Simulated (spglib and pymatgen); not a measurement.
Film: PrNiGe, Pnma (No. 62), a = 7.2793 Å, b = 4.3500 Å, c = 7.4529 Å, α = β = γ = 90.00°.

Substrate: SrTiO3, Pm-3m (No. 221), a = b = c = 3.9127 Å, α = β = γ = 90.00°; face (111).

Find a small coincidence cell for low-index faces of PrNiGe on SrTiO3 (111), and its misfit.

This is not unique; one that fits is lattice matching after Zur and McGill, cells up to 250 Å², about 3 % in length and 1 % in angle, strain as put on the film; geometry alone, chemistry at the interface ignored.

```tsv
film face	film meshes	substrate meshes	area (Å²)	side 1 (Å)	side 2 (Å)	angle (°)	strain 1 (%)	strain 2 (%)
(100)	6	7	185.6	14.64	14.64	60.0	-1.8	-2.6
(010)	none	–	–	–	–	–	–	–
(001)	none	–	–	–	–	–	–	–
(110)	none	–	–	–	–	–	–	–
```

SrTiO3: Structure: Materials Project mp-5229, relaxed with DFT.

Coordinates from mp-1103115 of the Materials Project (computed, not measured). By spglib and pymatgen, symprec 0.01 Å.
